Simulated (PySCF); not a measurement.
Gas-phase reaction: 2 Ba(OH)₂ ⇌ 2 BaOH + H₂ + O₂

Computed with PySCF and rigid-rotor harmonic-oscillator thermochemistry at 1 bar. The comparison is the NASA 1993 polynomial table, which mixes measured and estimated data. † marks an energy on the PBE0/def2-TZVP geometry and frequencies; other levels use their own. MP2 freezes the core. Open shells (unrestricted): BaOH (multiplicity 2), O₂ (multiplicity 3); the rest are closed-shell singlets. B3LYP is the form with VWN-RPA correlation. Ba: scalar-relativistic def2 core potential, no spin-orbit coupling. For this reaction the table lies outside the span of B3LYP, CCSD(T), M06-2X, MP2, PBE0, r2SCAN, ωB97M-V, ωB97X-V in their largest bases here; which side is off was not settled. MP2 isn't extrapolated to the basis-set limit; its ΔH°(298 K) is 691.1 kJ in def2-SVP and 792.2 kJ in def2-TZVPP. The harmonic model lacks anharmonicity and excited electronic states, which grow with temperature; levels with a mode under 35 cm⁻¹ are left out. Soft modes under 120 cm⁻¹ make the harmonic entropy rough for Ba(OH)₂. The table's entry may be an old estimate for Ba(OH)₂, BaOH (not checked at source).

```csv
level,"ΔH°(298 K), kJ",minus table,"ΔG°(2500 K), kJ"
table,800.3,-,300.6
B3LYP/def2-TZVP†,730.8,-69.5,205.4
MP2/def2-SVP†,691.1,-109.2,165.7
MP2/def2-TZVPP†,792.2,-8.1,266.8
PBE/def2-SVP,686.2,-114.1,167.2
ωB97M-V/def2-TZVP†,783.7,-16.6,258.3
ωB97X-V/def2-TZVP†,770.2,-30.1,244.8
```
